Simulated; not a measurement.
The program is run on the (100) slab of TePb (cut from a parent of space group no. 225; 8 atoms in the cell), and the run fails. The aim is a self-consistent single point with DFT, PBE, plane waves, PAW files.

Cell that was meant: a = 4.5739 Å, b = 6.4685 Å, c = 19.8127 Å, α = 90.00°, β = 90.00°, γ = 135.00°.

Part of the input:

Input for the program:
```yaml
kpoints:
  mp_grid:
    grid: [5, 5, 1]
    shift: [1, 1, 0]
hamiltonian:
  xc: pbe
  pseudopotentials:
```

Log, with long lists cut:

```
Error: invalid value for `kpoints.mp_grid.shift`: each number counts steps of the mesh from Γ, half a step is 0.5 and a whole step moves no point: type 0.5 for a flag of 1, and leave whole steps out of any other number: each must be finite and in (-1, 1); got [1, 1, 0]
```

Question: From the messages shown, name the fault and mend the input.

Answer: The fault is a mesh shift typed as a flag of 1. The shift is counted in steps of the mesh here, so half a step is 0.5; the flag 1 belongs to another code's convention. To fix it, type 0.5 for half a step, or no shift. The program stopped before any SCF iteration.

The sound input it was made from differs as follows (other fixes are possible):
```diff
-    shift: [1, 1, 0]
```

With that input, the run converged in 10 iterations: free energy E − TS (on the zero of these files) -75558.2098 eV; gap on the k-point mesh 1.06 eV; largest force (vector length) 0.392 eV/Å (DFT, PBE, plane waves, PAW files).

On the sound input: the starting cell comes from a database of computed structures (which also holds hypothetical and non-ambient phases and stackings), without a prior relaxation at this level. The slab is cut from that crystal, and its faces are unrelaxed. Its lattice was rescaled in the plane by a random factor within 2.5 % of one. Spin-orbit coupling is off. Spin polarisation is off, though cut faces can carry moments; a gap of a slab can lie between surface states.
